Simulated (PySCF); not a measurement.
Gas-phase reaction: 2 H + 3 SnCl2 ⇌ 2 SnHCl + SnCl4

Energies from PySCF, thermal terms from the rigid-rotor harmonic-oscillator model, ideal gas at 1 bar. † marks an energy on the PBE0/def2-TZVP geometry and frequencies. CCSD(T) freezes the core. Open shells (unrestricted): H (multiplicity 2); the rest are closed-shell singlets. Sn: scalar-relativistic def2 core potential, no spin-orbit coupling. SnHCl: computed as isolated molecules; such fragments, hydroxides, amides, oligomers or adducts are transient or little studied in the gas. CCSD(T) isn't extrapolated to the basis-set limit.

PBE0/def2-SVP† gives ΔH°(298 K) = -228 kJ.

### Question
What do HF/def2-TZVP†, LDA/def2-TZVP†, CCSD(T)/def2-SVP† give?

### Answer
HF/def2-TZVP†: -176 kJ; LDA/def2-TZVP†: -274 kJ; CCSD(T)/def2-SVP†: -272 kJ. For scale, ΔH°(298 K) is -228 kJ at this level, -260 kJ at ωB97M-V/def2-TZVP†, and runs from -274 to -176 kJ over the 18 levels computed.
